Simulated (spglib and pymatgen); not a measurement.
```cif
data_La4Ni20Sn4
_chemical_formula_sum 'La4 Ni20 Sn4'
_space_group_name_H-M_alt 'P63/mmc'
_space_group_IT_number 194
_space_group_name_Hall '-P 6c 2c'
_cell_length_a 4.94993
_cell_length_b 4.94993
_cell_length_c 19.87652
_cell_angle_alpha 90.000
_cell_angle_beta 90.000
_cell_angle_gamma 120.000
loop_
_atom_site_label
_atom_site_type_symbol
_atom_site_symmetry_multiplicity
_atom_site_Wyckoff_symbol
_atom_site_fract_x
_atom_site_fract_y
_atom_site_fract_z
_atom_site_occupancy
La1 La 2 c 0.33333 0.66667 0.25000 1
La2 La 2 a 0.00000 0.00000 0.00000 1
Ni1 Ni 12 k 0.33037 0.16519 0.14599 1
Ni2 Ni 4 f 0.66667 0.33333 0.04391 1
Ni3 Ni 2 d 0.66667 0.33333 0.25000 1
Ni4 Ni 2 b 0.00000 0.00000 0.25000 1
Sn1 Sn 4 f 0.33333 0.66667 0.08760 1
```

Q: Describe the stacking of atomic layers parallel to (100) and the surface mesh of an ideal cut.

A: Surface mesh 4.950 Å × 19.877 Å, angle 90.0°, area 98.39 Å². The stacking repeats (up to a lateral shift) every 4.287 Å. Layers (atoms within 0.1 Å grouped), per mesh:

```json
[
 {"layer": "1", "height (Å)": "0.00", "atoms": "La Ni5 Sn2", "gap to next (Å)": "0.72"},
 {"layer": "2", "height (Å)": "0.72", "atoms": "Ni4", "gap to next (Å)": "0.71"},
 {"layer": "3", "height (Å)": "1.43", "atoms": "La2 Ni2", "gap to next (Å)": "0.71"},
 {"layer": "4", "height (Å)": "2.14", "atoms": "Ni4", "gap to next (Å)": "0.72"},
 {"layer": "5", "height (Å)": "2.85", "atoms": "Ni5 La Sn2", "gap to next (Å)": "1.44"}
]
```

The structure is the DFT-relaxed one (GGA, GGA+U or r2SCAN) of Materials Project entry mp-1193093. Analysis: spglib and pymatgen, 0.01 Å.
